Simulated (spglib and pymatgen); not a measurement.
**Sr2Li3TaN4 in Pnnm**

Space group Pnnm (No. 58); a = 8.743 Å, b = 9.036 Å, c = 7.041 Å, α = 90.00°, β = 90.00°, γ = 90.00°

```tsv
atom	site	symmetry	x	y	z
Li	8h	1	0.0190	0.3652	0.2376
Li	4g	..m	0.2059	0.4225	0.0000
Sr	4g	..m	0.2423	0.7541	0.0000
Sr	4e	..2	0.0000	0.0000	0.2602
Ta	4g	..m	0.2857	0.1375	0.0000
N	8h	1	0.3021	0.0192	0.2340
N	4g	..m	0.0741	0.2209	0.0000
N	4g	..m	0.4526	0.2838	0.0000
```

Task: Decompose the zone-centre vibrations into irreducible representations and say which are IR or Raman active.

Result: Point group mmm, 40 atoms in the primitive cell, 120 modes. Γ = 17Ag + 17B1g + 13B2g + 13B3g + 12Au + 12B1u + 18B2u + 18B3u. Acoustic: B1u + B2u + B3u. IR active: 11B1u + 17B2u + 17B3u. Raman active: 17Ag + 17B1g + 13B2g + 13B3g. Silent: 12Au. (Labels as in phonopy's character tables, standard setting.)

Task: Can this crystal be polar, piezoelectric or chiral, and how many independent tensor components has it?

Result: 
| Quantity | Result |
|---|---|
| Point group | mmm |
| Centre of inversion | yes |
| Chiral (Sohncke) group | no |
| Spontaneous polarisation | forbidden |
| Dielectric tensor | 3 independent; non-zero ε11, ε22, ε33 |
| Piezoelectric tensor | all zero |
| Elastic tensor | 9 independent; non-zero C11, C12, C13, C22, C23, C33, C44, C55, C66 |

(Cartesian frame: a along x, b in the xy plane; Voigt indices.)

Structure: Materials Project mp-541569, relaxed with DFT. Worked out with spglib and pymatgen to 0.01 Å.
